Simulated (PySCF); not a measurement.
Gas-phase reaction: W2O6 + 4 Cl = 2 WO2Cl2 + 2 O

Computed with PySCF (xtb for GFN2) and rigid-rotor harmonic-oscillator thermochemistry at 1 bar. † marks an energy on the PBE0/def2-TZVP geometry and frequencies; other levels use their own. Open shells (unrestricted): Cl (multiplicity 2), O (multiplicity 3); the rest are closed-shell singlets. GFN2 has no spin-polarisation term. Spin-orbit splitting is ignored; it lowers the true energy and changes the entropy of Cl, O. B3LYP is the form with VWN-RPA correlation. W: scalar-relativistic def2 core potential, no spin-orbit coupling. W2O6: computed as isolated molecules; such fragments, hydroxides, amides, oligomers or adducts are transient or little studied in the gas.

```tsv
level	ΔH°(298 K), kJ
B3LYP/def2-TZVP†	-101
GFN2-xTB	___
PBE0/def2-SVP†	___
PBE0/def2-TZVP	___
r2SCAN/def2-TZVP†	-138
ωB97M-V/def2-TZVP†	-126
```

Problem. Some entries are withheld; supply them.

Solution. 
- GFN2-xTB, ΔH°(298 K), kJ: 393
- PBE0/def2-SVP†, ΔH°(298 K), kJ: -151
- PBE0/def2-TZVP, ΔH°(298 K), kJ: -148
